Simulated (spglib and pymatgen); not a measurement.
Sc$_{2}$InCu$_{2}$ structure problem

Space group P4/mbm (No. 127); a = 7.1746 Å, b = 7.1746 Å, c = 3.4908 Å, α = 90.00°, β = 90.00°, γ = 90.00°

| atom | site | symmetry | x | y | z |
|---|---|---|---|---|---|
| Sc | 4g | m.2m | 0.1673 | 0.3327 | 0.0000 |
| In | 2b | 4/m.. | 0.5000 | 0.5000 | 0.5000 |
| Cu | 4h | m.2m | 0.3763 | 0.1237 | 0.5000 |

**Question.** Which reflections appear in the electron diffraction pattern down [1 -1 0]?

**Answer.** one of each Friedel pair, out to 0.82 1/Å (kinematic intensities, thin crystal, no double diffraction; above 0.5 % of the strongest):

```json
[
 {"hkl": "001", "g (1/Å)": "0.286", "d (Å)": "3.491", "I (%)": "14"},
 {"hkl": "111", "g (1/Å)": "0.348", "d (Å)": "2.876", "I (%)": "11"},
 {"hkl": "1 1 -1", "g (1/Å)": "0.348", "d (Å)": "2.876", "I (%)": "11"},
 {"hkl": "220", "g (1/Å)": "0.394", "d (Å)": "2.537", "I (%)": "29"},
 {"hkl": "221", "g (1/Å)": "0.487", "d (Å)": "2.052", "I (%)": "5.6"},
 {"hkl": "2 2 -1", "g (1/Å)": "0.487", "d (Å)": "2.052", "I (%)": "5.6"},
 {"hkl": "002", "g (1/Å)": "0.573", "d (Å)": "1.745", "I (%)": "100"},
 {"hkl": "330", "g (1/Å)": "0.591", "d (Å)": "1.691", "I (%)": "4.4"},
 {"hkl": "331", "g (1/Å)": "0.657", "d (Å)": "1.522", "I (%)": "16"},
 {"hkl": "3 3 -1", "g (1/Å)": "0.657", "d (Å)": "1.522", "I (%)": "16"},
 {"hkl": "222", "g (1/Å)": "0.695", "d (Å)": "1.438", "I (%)": "10.0"},
 {"hkl": "2 2 -2", "g (1/Å)": "0.695", "d (Å)": "1.438", "I (%)": "10.0"},
 {"hkl": "440", "g (1/Å)": "0.788", "d (Å)": "1.268", "I (%)": "29"},
 {"hkl": "332", "g (1/Å)": "0.823", "d (Å)": "1.215", "I (%)": "2.0"},
 {"hkl": "3 3 -2", "g (1/Å)": "0.823", "d (Å)": "1.215", "I (%)": "2.0"}
]
```

The structure is the DFT-relaxed one (GGA, GGA+U or r2SCAN) of Materials Project entry mp-1078544. By spglib and pymatgen, symprec 0.01 Å.
